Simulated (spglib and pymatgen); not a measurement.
## TiFe₂O₅: one structure

An unreduced description of a crystal follows.

```
TiFe2O5
1.0
   11.15694    -1.90156     0.00000
   11.15694     1.90156     0.00000
    6.87126    -1.90156     8.96530
Fe O Ti
8 20 4
Direct
  0.73036   0.76804   0.12378
  0.73626   0.26344   0.61328
  0.01606   0.51874   0.58878
  0.68176   0.11154   0.51588
  0.06296   0.36034   0.38348
  0.01436   0.70384   0.77558
  0.00846   0.20844   0.28608
  0.72866   0.95314   0.31058
  0.12576   0.10414   0.06448
  0.11106   0.61154   0.58658
  0.63366   0.86034   0.31278
  0.18506   0.95064   0.85168
  0.92076   0.79674   0.96208
  0.83496   0.04474   0.29588
  0.55966   0.52124   0.04768
  0.18146   0.27094   0.17558
  0.92006   0.29494   0.46098
  0.17856   0.77934   0.68688
  0.82396   0.67514   0.93728
  0.56646   0.02194   0.54158
  0.81996   0.54364   0.80978
  0.17826   0.44994   0.35778
  0.56616   0.69254   0.21248
  0.56326   0.20094   0.72378
  0.92476   0.92824   0.08958
  0.90976   0.42714   0.60348
  0.82466   0.17694   0.43838
  0.61896   0.36774   0.83488
  0.00456   0.01674   0.09828
  0.68806   0.61314   0.01118
  0.05666   0.85874   0.88818
  0.74016   0.45514   0.80108
```

Task: Reduce this cell to its standard setting and name the space group.

Result: Monoclinic, point group 2/m, Pearson symbol mS64; the primitive cell holds 32 atoms. Sites, in one of the equivalent choices of origin:

Space group C2/m (No. 12); a = 22.3139 Å, b = 3.8031 Å, c = 9.9370 Å, α = 90.00°, β = 115.55°, γ = 90.00°

```tsv
atom	site	symmetry	x	y	z
Ti	4i	m	0.2808	0.0000	0.1486
Ti	4i	m	0.3772	0.5000	0.0615
Fe	4i	m	0.0321	0.0000	0.1741
Fe	4i	m	0.2172	0.0000	0.3609
Fe	4i	m	0.3756	0.0000	0.5662
Fe	4i	m	0.4725	0.0000	0.3364
O	4i	m	0.0350	0.5000	0.2259
O	4i	m	0.4410	0.0000	0.4887
O	4i	m	0.1244	0.0000	0.3631
O	4i	m	0.2853	0.5000	0.0980
O	4i	m	0.2860	0.0000	0.5919
O	4i	m	0.1923	0.0000	0.1399
O	4i	m	0.0608	0.0000	0.0124
O	4i	m	0.0434	0.0000	0.7372
O	4i	m	0.3088	0.0000	0.3462
O	4i	m	0.3682	0.0000	0.1148
```

Structure: Materials Project mp-559280, relaxed with DFT. Analysis: spglib and pymatgen, 0.01 Å.
